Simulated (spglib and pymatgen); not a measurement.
# Dy5Bi3 structure problem

Space group Pnma (No. 62); a = 12.0407 Å, b = 9.4425 Å, c = 8.2676 Å, α = β = γ = 90.00°

```tsv
atom	site	symmetry	x	y	z
Dy	8d	1	0.4352	0.0623	0.3106
Dy	4c	.m.	0.2264	0.7500	0.1706
Dy	4c	.m.	0.0049	0.7500	0.4793
Dy	4c	.m.	0.2092	0.2500	0.1593
Bi	4c	.m.	0.0275	0.2500	0.9003
Bi	8d	1	0.1749	0.0079	0.4374
```

Primitive lattice vectors (Å):
```
12.0407   0.0000   0.0000
 0.0000   9.4425   0.0000
 0.0000   0.0000   8.2676
```

Compute the reciprocal basis b1, b2, b3 (a_i·b_j = 2π δ_ij).

rows in 1/Å:
```
0.5218  0.0000  0.0000
0.0000  0.6654  0.0000
0.0000  0.0000  0.7600
```

Zone volume 0.2639 Å⁻³.

Reduce the Γ-centred 3×4×4 Monkhorst–Pack mesh by symmetry and time reversal: how many points are left?

18 of 48.

The structure is the DFT-relaxed one (GGA, GGA+U or r2SCAN) of Materials Project entry mp-1198474. Worked out with spglib and pymatgen to 0.01 Å.
